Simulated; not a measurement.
## How fast states decay through NaAgCN2

A new crystal, NaAgCN2: structure, gap and complex bands. It is built by putting Ag for part of the Na in the Na2CN2 structure of space group C2/m, with the volume rescaled by atomic radii. The parent structure comes from the Materials Project.

Method: r2SCAN DFT, plane waves, PAW files, in the first sound run; inputs show where later runs differ.

The structure was built from a prototype and need not be the compound's stable phase.

## Step 1: Starting point

Symmetry: Cm, No. 8, monoclinic system. Conventional cell: a = 4.850 Å, b = 4.810 Å, c = 5.363 Å, α = 90.00°, β = 109.74°, γ = 90.00°. Ag has 5 N at 2.34 to 2.51 Å and 3 C at 2.64 to 2.88 Å nearest. Na has 5 N at 2.34 to 2.51 Å and 3 C at 2.64 to 2.88 Å nearest. C has 2 N at 1.20 Å and 3 Ag at 2.64 to 2.88 Å and 3 Na at 2.64 to 2.88 Å nearest. N has 1 C at 1.20 Å and 1 Ag at 2.34 Å and 4 Na at 2.41 to 2.51 Å nearest. N has 1 C at 1.20 Å and 1 Na at 2.34 Å and 4 Ag at 2.41 to 2.51 Å nearest. It derives from Na2CN2. Ag for part of the Na in the Na2CN2 structure of space group C2/m. Farther neighbours and most contacts between anions are not listed.

Coordinates:

```
Ag Na C N
1.0
     2.42488   -2.40475    0.00000
     2.42488    2.40475    0.00000
    -1.81122    0.00000    5.04810
Ag Na C N
1 1 1 2
Direct
  0.32495 0.32495 0.69128
  0.67505 0.67505 0.30872
  0.00000 0.00000 0.00000
  0.15621 0.15621 0.22863
  0.84379 0.84379 0.77137
```

## Step 2: Cell and atoms at rest

The substituted atoms don't fit the parent's cell, so cell and atoms relax together. A small smearing keeps the run stable in case the gap closes on the way.

input.yaml

```yaml
crystal:
  lattice:
    - [2.4248820903, -2.404751692, 0.0]
    - [2.4248820903, 2.404751692, 0.0]
    - [-1.8112229249, 0.0, 5.0481047472]
  atoms:
    - { symbol: Ag, position: [0.32494697, 0.32494697, 0.69127782] }
    - { symbol: Na, position: [0.67505303, 0.67505303, 0.30872218] }
    - { symbol: C, position: [0.0, 0.0, 0.0] }
    - { symbol: "N", position: [0.15621092, 0.15621092, 0.22862733] }
    - { symbol: "N", position: [0.84378908, 0.84378908, 0.77137267] }
kpoints:
  mp_grid: { grid: [6, 6, 4] }
scf:
  occupations: { method: gaussian, width: 0.03 }
hamiltonian:
  xc: r2scan
output:
  forces: true
  stress: true
relax:
  f_tol: 0.02
  max_steps: 60
  cell: {}
```

Launch:

```
dft run input.yaml --threads 2 --pin off --max-ram 4096MiB --backend cpu --events-out ev --progress --plain --runs-dir out
```

Numbers of over 12 decimals in the logs are rounded to 6 here.

Output:

```text
Engine: dft, aarch64-unknown-linux-gnu
Pseudopotentials: kind: paw
Pseudopotential: Ag, paw, valence charge 19, recommended cutoff 500 eV (meta_gga), Ag.paw
Pseudopotential: Na, paw, valence charge 9, recommended cutoff 500 eV (meta_gga), Na.paw
Pseudopotential: C, paw, valence charge 4, recommended cutoff 500 eV (meta_gga), C.paw
Pseudopotential: N, paw, valence charge 5, recommended cutoff 500 eV (meta_gga), N.paw
Functional definition: r2SCAN
  parameter k0 = 0.174
  parameter k1 = 0.065
  parameter a1 = 4.9479
  exchange = r2scan_x(k0 = k0, k1 = k1, a1 = a1)
  correlation = r2scan_c
Crystal: 5 atoms, lattice volume = 58.873 Å³
Basis set: ecut = 500 eV, 1493 PW (Γ), exchange–correlation on 100×100×160 points (64 copies of the dense FFT grid, shifted against one another)
Bands: 26, of which v1, the nominal top of the filled ones, is band 21 counted from 1 (20 counted from 0)
Symmetry: 2 space group operations
Space group: Cm (ITA 8), of the structure as read, at distance tolerance 3.9e-5 Å
k-points: 47 of 144 (time reversal used)
Non-local potential: Ag, projectors of the file, l = 0: 3, l = 1: 2, l = 2: 2, l = 3: 1
Non-local potential: Na, projectors of the file, l = 0: 3, l = 1: 2, l = 2: 1
Non-local potential: C, projectors of the file, l = 0: 2, l = 1: 2, l = 2: 1
Non-local potential: N, projectors of the file, l = 0: 2, l = 1: 2, l = 2: 1
PAW form: soft (Blöchl's): semilocal exchange-correlation on the pseudo side does not see the compensation charge
PAW frozen core: Ag, regenerated for the run's functional (the file was generated under x = pbe(κ = 0.804, μ = 0.219515), c = pbe(β = 0.066725))
PAW frozen core: Na, regenerated for the run's functional (the file was generated under x = pbe(κ = 0.804, μ = 0.219515), c = pbe(β = 0.066725))
PAW frozen core: C, regenerated for the run's functional (the file was generated under x = pbe(κ = 0.804, μ = 0.219515), c = pbe(β = 0.066725))
PAW frozen core: N, regenerated for the run's functional (the file was generated under x = pbe(κ = 0.804, μ = 0.219515), c = pbe(β = 0.066725))
PAW one-centre angular grid: Ag, 590 points (default); XC on 160 Gauss nodes
PAW one-centre angular grid: Na, 302 points (default); XC on 339 of its mesh's 2595 points in the sphere
PAW one-centre angular grid: C, 302 points (default); XC on 239 of its mesh's 2573 points in the sphere
PAW one-centre angular grid: N, 302 points (default); XC on 160 Gauss nodes
Initial density: superposition of atomic densities (neutral atoms: chi_scale 0, normalization atom), corrected by the library's trained network
Initial wavefunctions: pseudopotential atomic-orbital guess
Functional: x = r2scan, c = r2scan; τ floored in thin density (d = 2e-4 eV/Å³)
SCF iter   1: F=—  HF=-10113.812260 eV  |F-HF|=—  |Δ(HF+E_count)|=         —  Δρ=1.46e-2  dr2=1.27e-1  dr2_τ=5.88e-1  ethr=1.77e-3  ⟨swp⟩=6.3  Hψ=5121  notcnv=0
preconditioner: auto → none  [insulator: Δε(μ)=1.422 eV  Ē_g=16.063 eV  σ=0.030 eV  W_gap=1.00  n_scr=16 (ndim 8)  ℏωp=27.4 eV  f_vac=0.008  D(μ)=0.00/eV (n_scr^D=0)  ε∞_Penn≈3.9]
SCF iter   2: F=—  HF=-10113.830200 eV  |F-HF|=—  |Δ(HF+E_count)|=   1.79e-2  Δρ=8.94e-3  dr2=5.00e-2  dr2_τ=8.74e-3  ethr=3.03e-4  ⟨swp⟩=3.0  Hψ=2482  notcnv=0  defer=47
SCF iter   3: F=—  HF=-10113.818859 eV  |F-HF|=—  |Δ(HF+E_count)|=   1.13e-2  Δρ=3.81e-3  dr2=4.30e-3  dr2_τ=6.28e-4  ethr=1.19e-4  ⟨swp⟩=2.4  Hψ=1944  notcnv=0
automatic band count: iteration 3 solves 25 bands in place of 26: the levels show a gap, and the empty bands left out lie too high to hold charge; the band table lists the bands solved (type scf.n_extra_bands for more)
SCF iter   4: F=—  HF=-10113.818602 eV  |F-HF|=—  |Δ(HF+E_count)|=   2.57e-4  Δρ=1.99e-3  dr2=2.32e-3  dr2_τ=2.65e-4  ethr=1.02e-5  ⟨swp⟩=2.0  Hψ=1982  notcnv=0
SCF iter   5: F=—  HF=-10113.818127 eV  |F-HF|=—  |Δ(HF+E_count)|=   4.75e-4  Δρ=3.91e-4  dr2=2.99e-5  dr2_τ=8.75e-6  ethr=5.51e-6  ⟨swp⟩=2.0  Hψ=1716  notcnv=0
SCF iter   6: F=—  HF=-10113.818131 eV  |F-HF|=—  |Δ(HF+E_count)|=   3.42e-6  Δρ=1.04e-4  dr2=2.95e-6  dr2_τ=6.35e-7  ethr=7.12e-8  ⟨swp⟩=2.0  Hψ=1947  notcnv=0
SCF iter   7: F=—  HF=-10113.818131 eV  |F-HF|=—  |Δ(HF+E_count)|=   5.05e-7  Δρ=3.89e-5  dr2=3.36e-7  dr2_τ=9.06e-8  ethr=7.02e-9  ⟨swp⟩=2.0  Hψ=1786  notcnv=0
SCF iter   8: F=-10113.818131 eV  HF=-10113.818131 eV  |F-HF|=4.09e-9  |Δ(HF+E_count)|=   2.78e-7  Δρ=1.06e-5  dr2=2.93e-8  dr2_τ=4.72e-9  ethr=2.38e-10  ⟨swp⟩=5.0  Hψ=4495  notcnv=0
SCF 1 converged in 8 iterations: F = -10113.818131 eV  dr2 = 2.93e-8
  greatest PAW one-centre occupation: 1.003 electrons in one spin orbital (limit 2), on the Ag atom at site 0 (counted from 0), in its partial waves of l = 1
relax step   1: F+E_penalty+E_count = -10113.81813135 eV  Δ(F+E_penalty+E_count) = +0.000e0 eV  max|allowed force component| = 3.007e0 eV/Å  Δτ_max = 0.0000 Å  P = +12.135 GPa  Ω = 58.873 Å³  (8 SCF iters, dr2 threshold 1.00e-7 eV, accepted)
Crystal: 5 atoms, lattice volume = 63.461 Å³
Basis set: ecut = 500 eV, 1613 PW (Γ), exchange–correlation on 100×100×160 points (64 copies of the dense FFT grid, shifted against one another)
Initial density: handed on by an earlier stage of this run
Initial wavefunctions: those handed on with the density
iter 1 solved again at ethr=2.84e-4 eV; its pass at ethr=3.10e-3 eV (dr2=1.19e-1 eV) is discarded
SCF iter   1: F=—  HF=-10113.636502 eV  |F-HF|=—  |Δ(HF+E_count)|=         —  Δρ=1.44e-2  dr2=1.20e-1  dr2_τ=1.05e0  ethr=2.84e-4  ⟨swp⟩=1.0  Hψ=6186  notcnv=0
automatic band count: iteration 1 solves 25 bands in place of 26: the levels show a gap, and the empty bands left out lie too high to hold charge; the band table lists the bands solved (type scf.n_extra_bands for more)
preconditioner: auto → none  [insulator: Δε(μ)=1.238 eV  Ē_g=14.793 eV  σ=0.030 eV  W_gap=1.00  n_scr=16 (ndim 8)  ℏωp=26.4 eV  f_vac=0.042  D(μ)=0.00/eV (n_scr^D=0)  ε∞_Penn≈4.2]
SCF iter   2: F=—  HF=-10114.041216 eV  |F-HF|=—  |Δ(HF+E_count)|=   4.05e-1  Δρ=7.82e-3  dr2=4.35e-2  dr2_τ=4.56e-3  ethr=2.84e-4  ⟨swp⟩=3.0  Hψ=2534  notcnv=0
SCF iter   3: F=—  HF=-10114.031285 eV  |F-HF|=—  |Δ(HF+E_count)|=   9.93e-3  Δρ=3.43e-3  dr2=5.92e-3  dr2_τ=7.25e-4  ethr=1.03e-4  ⟨swp⟩=2.1  Hψ=2114  notcnv=0
SCF iter   4: F=—  HF=-10114.030778 eV  |F-HF|=—  |Δ(HF+E_count)|=   5.07e-4  Δρ=1.96e-3  dr2=2.46e-3  dr2_τ=3.13e-4  ethr=1.41e-5  ⟨swp⟩=2.0  Hψ=1974  notcnv=0
SCF iter   5: F=—  HF=-10114.030394 eV  |F-HF|=—  |Δ(HF+E_count)|=   3.84e-4  Δρ=6.61e-4  dr2=1.27e-4  dr2_τ=2.96e-5  ethr=5.86e-6  ⟨swp⟩=2.0  Hψ=1754  notcnv=0
[...]
relax step   4: F+E_penalty+E_count = -10114.04528962 eV  Δ(F+E_penalty+E_count) = -3.605e-3 eV  max|allowed force component| = 1.367e-1 eV/Å  Δτ_max = 0.0168 Å  P = -0.379 GPa  Ω = 64.763 Å³  energy of the carried Pulay correction = -2.444e-3 eV  (6 SCF iters, dr2 threshold 5.00e-7 eV, accepted)
relax step   5: F+E_penalty+E_count = -10114.04949656 eV  Δ(F+E_penalty+E_count) = -4.207e-3 eV  max|allowed force component| = 4.090e-2 eV/Å  Δτ_max = 0.0790 Å  P = -0.018 GPa  Ω = 64.766 Å³  energy of the carried Pulay correction = -2.445e-3 eV  (7 SCF iters, dr2 threshold 5.00e-7 eV, accepted)
relax step   6: F+E_penalty+E_count = -10114.04997778 eV  Δ(F+E_penalty+E_count) = -4.812e-4 eV  max|allowed force component| = 3.178e-1 eV/Å  Δτ_max = 0.0400 Å  P = -0.552 GPa  Ω = 64.769 Å³  energy of the carried Pulay correction = -2.447e-3 eV  (7 SCF iters, dr2 threshold 3.24e-7 eV, accepted)
relax step   7: F+E_penalty+E_count = -10114.05207199 eV  Δ(F+E_penalty+E_count) = -2.094e-3 eV  max|allowed force component| = 6.041e-2 eV/Å  Δτ_max = 0.0277 Å  P = +0.016 GPa  Ω = 64.755 Å³  energy of the carried Pulay correction = -2.441e-3 eV  (7 SCF iters, dr2 threshold 5.00e-7 eV, accepted)
relax step   8: F+E_penalty+E_count = -10114.05223513 eV  Δ(F+E_penalty+E_count) = -1.631e-4 eV  max|allowed force component| = 7.475e-3 eV/Å  Δτ_max = 0.0112 Å  P = -0.007 GPa  Ω = 64.739 Å³  energy of the carried Pulay correction = -2.434e-3 eV  (6 SCF iters, dr2 threshold 2.28e-7 eV, accepted)
relax step   9: F+E_penalty+E_count = -10114.05225137 eV  Δ(F+E_penalty+E_count) = -1.624e-5 eV  max|allowed force component| = 2.457e-2 eV/Å  Δτ_max = 0.0073 Å  P = -0.030 GPa  Ω = 64.729 Å³  energy of the carried Pulay correction = -2.431e-3 eV  (9 SCF iters, accepted)
relax step  10: F+E_penalty+E_count = -10114.05225718 eV  Δ(F+E_penalty+E_count) = -5.803e-6 eV  max|allowed force component| = 3.515e-3 eV/Å  Δτ_max = 0.0024 Å  P = +0.001 GPa  Ω = 64.735 Å³  energy of the carried Pulay correction = -2.433e-3 eV  (5 SCF iters, dr2 threshold 3.77e-8 eV, accepted)
relax step  11: F+E_penalty+E_count = -10114.05673026 eV  Δ(F+E_penalty+E_count) = -4.473e-3 eV  max|allowed force component| = 2.974e-3 eV/Å  Δτ_max = 0.0000 Å  P = +0.072 GPa  Ω = 64.735 Å³  stress off target by 1.51e-1 GPa  SCF on the basis re-selected at this cell (its energy is not comparable with the rows above)  (7 SCF iters)
relax step  12: F+E_penalty+E_count = -10114.05682973 eV  Δ(F+E_penalty+E_count) = -9.947e-5 eV  max|allowed force component| = 1.242e-3 eV/Å  Δτ_max = 0.0116 Å  P = -0.007 GPa  Ω = 64.811 Å³  energy of the carried Pulay correction = -3.005e-5 eV  (7 SCF iters, dr2 threshold 5.67e-8 eV, accepted)
relax step  13: F+E_penalty+E_count = -10114.05685182 eV  Δ(F+E_penalty+E_count) = -2.208e-5 eV  max|allowed force component| = 2.545e-2 eV/Å  Δτ_max = 0.0115 Å  P = +0.008 GPa  Ω = 64.756 Å³  energy of the carried Pulay correction = -8.720e-6 eV  (9 SCF iters, accepted)
relax step  14: F+E_penalty+E_count = -10114.05685333 eV  Δ(F+E_penalty+E_count) = -1.512e-6 eV  max|allowed force component| = 5.409e-3 eV/Å  Δτ_max = 0.0018 Å  P = +0.009 GPa  Ω = 64.802 Å³  energy of the carried Pulay correction = -2.609e-5 eV  (5 SCF iters, dr2 threshold 4.05e-8 eV, accepted)
iter 1 solved again at ethr=3.27e-7 eV; its pass at ethr=3.10e-3 eV (dr2=1.37e-4 eV) is discarded
SCF iter   1: F=—  HF=-10114.056870 eV  |F-HF|=—  |Δ(HF+E_count)|=         —  Δρ=4.30e-5  dr2=5.52e-8  dr2_τ=1.17e-7  ethr=3.27e-7  ⟨swp⟩=3.0  Hψ=7908  notcnv=0
eigensolver tolerance schedule: the retry pair's looser diagonalisation over-reported the residual by 2484.77 of it (diagonalisation noise at 0.36 of the residual, at the tolerance the schedule requests for it); recorded, not acted on — ethr = c·dr2/N_el stays at c = 1.0e-1
preconditioner: auto → Resta (q_TF=auto, 2.538 Å⁻¹)  ε∞=3.9  [insulator: Δε(μ)=1.090 eV  Ē_g=15.398 eV  σ=0.030 eV  W_gap=1.00  n_scr=20 (ndim 8)  ℏωp=26.1 eV  f_vac=0.045  D(μ)=0.00/eV (n_scr^D=0)  ε∞_Penn≈3.9]
SCF iter   2: F=—  HF=-10114.056882 eV  |F-HF|=—  |Δ(HF+E_count)|=   1.24e-5  Δρ=2.18e-5  dr2=1.54e-8  dr2_τ=1.43e-7  ethr=1.32e-10  ⟨swp⟩=3.1  Hψ=2538  notcnv=0
SCF iter   3: F=—  HF=-10114.056883 eV  |F-HF|=—  |Δ(HF+E_count)|=   7.57e-7  Δρ=3.03e-6  dr2=3.41e-9  dr2_τ=2.01e-9  ethr=3.66e-11  ⟨swp⟩=2.0  Hψ=1973  notcnv=0
SCF iter   4: F=—  HF=-10114.056883 eV  |F-HF|=—  |Δ(HF+E_count)|=   5.86e-9  Δρ=1.05e-6  dr2=2.64e-10  dr2_τ=2.80e-10  ethr=8.13e-12  ⟨swp⟩=2.0  Hψ=1832  notcnv=0
SCF iter   5: F=—  HF=-10114.056883 eV  |F-HF|=—  |Δ(HF+E_count)|=   1.40e-9  Δρ=4.73e-7  dr2=1.48e-10  dr2_τ=2.98e-11  ethr=1.00e-12  ⟨swp⟩=5.0  Hψ=4693  notcnv=0
SCF iter   6: F=-10114.056883 eV  HF=-10114.056883 eV  |F-HF|=1.82e-11  |Δ(HF+E_count)|=  3.46e-11  Δρ=1.50e-7  dr2=5.36e-12  dr2_τ=6.45e-12  ethr=1.00e-12  ⟨swp⟩=3.9  Hψ=4350  notcnv=0
SCF 15 converged in 6 iterations: F = -10114.056883 eV  dr2 = 5.36e-12
relax step  15: F+E_penalty+E_count = -10114.05688298 eV  Δ(F+E_penalty+E_count) = -2.966e-5 eV  max|allowed force component| = 5.453e-3 eV/Å  Δτ_max = 0.0000 Å  P = +0.009 GPa  Ω = 64.802 Å³  stress off target by 2.52e-2 GPa  SCF on the basis re-selected at this cell (its energy is not comparable with the rows above)  (6 SCF iters)
basis re-selected at this cell: Δ(F+E_penalty+E_count) = -2.966e-5 eV, ΔP = +0.000 GPa vs the last step (what re-selecting the basis moved, of the pressure what is left beyond the Pulay correction that the steps carried, after the strain that the cell walked since its last selection, with what the two solves' SCF thresholds leave and, on support functions, any second-order correction that the steps lacked; it is no m [...]
SCF converged after 6 iterations
Free energy (F): -10114.056883 eV
Harris-Foulkes:  -10114.056883 eV  (|F-HF|=1.82e-11)
Internal energy: -10114.056883 eV  (E = F + TS)
E sigma→0 (E₀):  -10114.056883 eV
Fermi energy:    8.282748 eV
--- Per-component energies (eV) ---
  E_band       = -607.743933
  E_kinetic    = 1000.392760
  E_local      = -4766.997908  (includes V_loc(G=0)·N_el)
  E_nonlocal   = 320.269721
  E_hartree    = 1940.315773
  E_xc         = -378.477874
  E_vxc        = -548.835918  (∫ρ·V_xc dr)
  E_paw        = -4552.030014  (= ΣΔE_a)
  E_vpaw       = -531.008947  (= ΣTr[D̂ρ^β])
  E_aug_tail   = 0.000118  (compensation charges beyond the density's cutoff)
  E_vtau       = 37.804718  (kinetic-family band-sum trace: ∫τ·v_τ [+ j·A + Jᵃ·Aᵃ] dr)
  E_ewald      = -3676.909979
  E_core_change = -0.619481  (= ΣΔE_core)
  E_smearing   = -0.000000  (= −TS)
  E_closure    = 0.000000  (closes the sum)
  Σ components = -10114.056883   (vs F -10114.056883, Δ=0.00e0)
--- Forces (eV/Å), atoms counted from 1 ---
  atom   1  Ag    -0.00133895    -0.00000000    -0.00058870
  atom   2  Na     0.00211288    -0.00000000     0.00070732
  atom   3  C     -0.00208545    -0.00000000    -0.00485623
  atom   4  N     -0.00013071    -0.00000000     0.00543140
  atom   5  N      0.00142169     0.00000000    -0.00079991
  max |Σ_I F_I| component: 1.06e-4 eV/Å
--- Stress (GPa, compression-positive) ---
        0.001451       0.000000       0.003704
        0.000000       0.001697       0.000000
        0.003704       0.000000       0.024634
  P = ⅓ Tr σ = 0.0093 GPa (0.093 kbar)
--- Relaxed structure (13 steps of the walk, 13 accepted, 2 SCFs on fresh bases) ---
  F+E_penalty+E_count = -10114.05688298 eV   max|allowed force component| = 5.453e-3 eV/Å   (the final SCF, on the basis selected at the relaxed cell)
  cell:  # Å, volume = 64.8020 Å³
    - [2.455651, -2.459912, -0.145920]
    - [2.455651, 2.459912, -0.145920]
    - [-2.137980, 4.612549758015033e-18, 5.490837]
  atoms:
    - { symbol: Ag, position: [0.337454, 0.337454, 0.674740] }
    - { symbol: Na, position: [0.656563, 0.656563, 0.313328] }
    - { symbol: C, position: [0.00278261, 0.00278261, 0.00552061] }
    - { symbol: N, position: [0.117045, 0.117045, 0.233992] }
    - { symbol: N, position: [0.886155, 0.886155, 0.772419] }
```

Wall time 1.8 min (2 threads of Arm Neoverse V2, shared host); peak memory 0.54 GiB.

Relaxation path:

| step | energy less that of the first step (eV) | largest force component (eV/Å) | pressure (GPa) | volume (Å³) |
| --- | --- | --- | --- | --- |
| 1 | 0.0000 | 3.0071 | 12.13 | 58.87 |
| 2 | -0.2123 | 0.3933 | 1.59 | 63.46 |
| 3 | -0.2236 | 0.0513 | 0.08 | 64.40 |
| 4 | -0.2272 | 0.1367 | -0.38 | 64.76 |
| 5 | -0.2314 | 0.0409 | -0.02 | 64.77 |
| 6 | -0.2318 | 0.3178 | -0.55 | 64.77 |
| 7 | -0.2339 | 0.0604 | 0.02 | 64.76 |
| 8 | -0.2341 | 0.0075 | -0.01 | 64.74 |
| 9 | -0.2341 | 0.0246 | -0.03 | 64.73 |
| 10 | -0.2341 | 0.0035 | 0.00 | 64.73 |
| 11* | -0.2386 | 0.0030 | 0.07 | 64.73 |
| 12 | -0.2387 | 0.0012 | -0.01 | 64.81 |
| 13 | -0.2387 | 0.0254 | 0.01 | 64.76 |
| 14 | -0.2387 | 0.0054 | 0.01 | 64.80 |
| 15* | -0.2388 | 0.0055 | 0.01 | 64.80 |

Relaxation steps marked * repeat the geometry before them on a plane-wave basis chosen anew for their cell, so energy and pressure can jump there.

The run keeps the 2 symmetry operations that it works with, so distortions that break them were not tested.

```
     cell as run  before   after   change
           a (Å)   3.415   3.479   +1.9 %
           b (Å)   3.415   3.479   +1.9 %
           c (Å)   5.363   5.892   +9.9 %
           α (°)  103.87  107.17   +3.2 %
           β (°)  103.87  107.17   +3.2 %
           γ (°)   89.52   90.00   +0.5 %
volume (Å³/atom)   11.77   12.96  +10.1 %
```

The atoms that moved most (Å, as changes of fractional coordinates times the final cell):

```
atom      dx     dy      dz  length
  N4  -0.204  0.000   0.041   0.208
  N5   0.206  0.000  -0.007   0.206
 Ag1   0.097  0.000  -0.094   0.135
 Na2  -0.101  0.000   0.031   0.105
  C3   0.002  0.000   0.030   0.030
```

The relaxed structure:

```xyz
5
Lattice="2.4557 -2.4599 -0.1459 2.4557 2.4599 -0.1459 -2.1380 0.0000 5.4908" Properties=species:S:1:pos:R:3 pbc="T T T"
Ag    0.2148    0.0000    3.6064
Na    2.5547    0.0000    1.5288
C     0.0019    0.0000    0.0295
N     0.0746    0.0000    1.2507
N     2.7008    0.0000    3.9826
```

This step gave:

```
free energy  : -10114.0569 eV
Fermi energy : 8.283 eV
pressure     : 0.009261 GPa
```

The largest force component on a free atom ends at 0.0055 eV/Å.

[end of part 1 of 3]

[Logs are printed without paths, hosts, clocks, repeated set-up lines and the standing remarks that a program may print on its own settings, such as how far it seeks lower states.]

[Hosts, paths, dates, database ids (printed as entryN), source tags and the programs' standing remarks are cut or masked in the printed files.]

[New means built here by substitution; the compound itself may be known and measured.]
